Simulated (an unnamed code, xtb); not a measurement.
Spectroscopic constants of CdN, multiplicity 4 (lowest of 2S+1 = 2, 4 at CCSD(T)/def2-TZVPP on PBE0 minima; our sources give no spin for the ground state, which may be another). No spin–orbit coupling.

The constants come from a fifth-degree fit in 1/R (seven points, main isotopes). Runs in def2 and cc sets follow the lowest solution found near the PBE0 minimum.

Codes used: unnamed code (Gaussian basis) for Hartree–Fock, density functionals and correlated methods; xtb for the GFN methods. Values without a source in brackets are computed. In def2 rows elements past Kr take small-core potentials, without spin–orbit coupling. The GFN methods have no spin term and hold the electronic entropy of 300 K.

```json
[
 {"level": "GFN1-xTB", "r_e (Å)": "2.445", "ω_e (cm⁻¹)": "261", "ω_e x_e (cm⁻¹)": "3.5", "B_e (cm⁻¹)": "0.226", "dipole (D)": "-"},
 {"level": "GFN2-xTB", "r_e (Å)": "2.315", "ω_e (cm⁻¹)": "283", "ω_e x_e (cm⁻¹)": "0.57", "B_e (cm⁻¹)": "0.252", "dipole (D)": "-"},
 {"level": "PBE/def2-TZVPP", "r_e (Å)": "2.334", "ω_e (cm⁻¹)": "242", "ω_e x_e (cm⁻¹)": "5.9", "B_e (cm⁻¹)": "0.248", "dipole (D)": "1.26"},
 {"level": "r2SCAN/def2-TZVPP", "r_e (Å)": "2.325", "ω_e (cm⁻¹)": "236", "ω_e x_e (cm⁻¹)": "7.2", "B_e (cm⁻¹)": "0.250", "dipole (D)": "1.10"},
 {"level": "B97M-V/def2-TZVPP", "r_e (Å)": "2.494", "ω_e (cm⁻¹)": "135", "ω_e x_e (cm⁻¹)": "14", "B_e (cm⁻¹)": "0.217", "dipole (D)": "0.89"},
 {"level": "B3LYP/def2-TZVPP", "r_e (Å)": "2.437", "ω_e (cm⁻¹)": "172", "ω_e x_e (cm⁻¹)": "8.2", "B_e (cm⁻¹)": "0.228", "dipole (D)": "1.13"},
 {"level": "PBE0/def2-TZVPP", "r_e (Å)": "2.356", "ω_e (cm⁻¹)": "204", "ω_e x_e (cm⁻¹)": "10", "B_e (cm⁻¹)": "0.244", "dipole (D)": "1.19"},
 {"level": "CAM-B3LYP/def2-TZVPP", "r_e (Å)": "2.367", "ω_e (cm⁻¹)": "186", "ω_e x_e (cm⁻¹)": "13", "B_e (cm⁻¹)": "0.241", "dipole (D)": "1.17"},
 {"level": "wB97X-V/def2-TZVPP", "r_e (Å)": "2.336", "ω_e (cm⁻¹)": "200", "ω_e x_e (cm⁻¹)": "15", "B_e (cm⁻¹)": "0.248", "dipole (D)": "1.27"},
 {"level": "wB97M-V/def2-TZVPP", "r_e (Å)": "2.414", "ω_e (cm⁻¹)": "144", "ω_e x_e (cm⁻¹)": "19", "B_e (cm⁻¹)": "0.232", "dipole (D)": "0.96"}
]
```

The unnamed code is a first-principles code.
